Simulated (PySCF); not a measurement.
Gas-phase reaction: 2 CsOH + 3 F = 2 CsF + HF + HO2

Energies from PySCF, thermal terms from the rigid-rotor harmonic-oscillator model, ideal gas at 1 bar. Table values come from the NASA 1993 polynomials. † marks an energy on the PBE0/def2-TZVP geometry and frequencies; other levels use their own. CCSD(T) freezes the core. Open shells (unrestricted): F (multiplicity 2, electronic degeneracy 6), HO2 (multiplicity 2); the rest are closed-shell singlets. Spin-orbit splitting is ignored; it lowers the true energy and changes the entropy of F. B3LYP is the form with VWN-RPA correlation. Cs: scalar-relativistic def2 core potential, no spin-orbit coupling. CCSD(T) isn't extrapolated to the basis-set limit; its ΔH°(298 K) is -639.5 kJ in def2-SVP and -673.5 kJ in def2-TZVPP. The harmonic model lacks anharmonicity and excited electronic states, which grow with temperature; levels with a mode under 35 cm⁻¹ are left out. The table's entry may be an old estimate for CsOH, CsF, HO2 (not checked at source).

```
level               ΔH°(298 K), kJ  minus table  ΔG°(2500 K), kJ
------------------  --------------  -----------  ---------------
table                       -692.3            -           -373.9
B3LYP/def2-TZVP†            -715.0        -22.7           -397.3
CCSD(T)/def2-SVP†           -639.5         52.8           -321.9
HF/def2-TZVP†               -377.2        315.1            -59.5
M06-2X/def2-TZVP†           -690.4          1.9           -372.7
PBE/def2-TZVP†              -790.7        -98.4           -473.0
PBE0/def2-TZVP              -708.1        -15.8           -390.4
r2SCAN/def2-TZVP†           -722.1        -29.8           -404.4
LDA/def2-TZVP†              -935.0       -242.7           -617.4
ωB97X-V/def2-TZVP†          -718.0        -25.7           -400.3
```
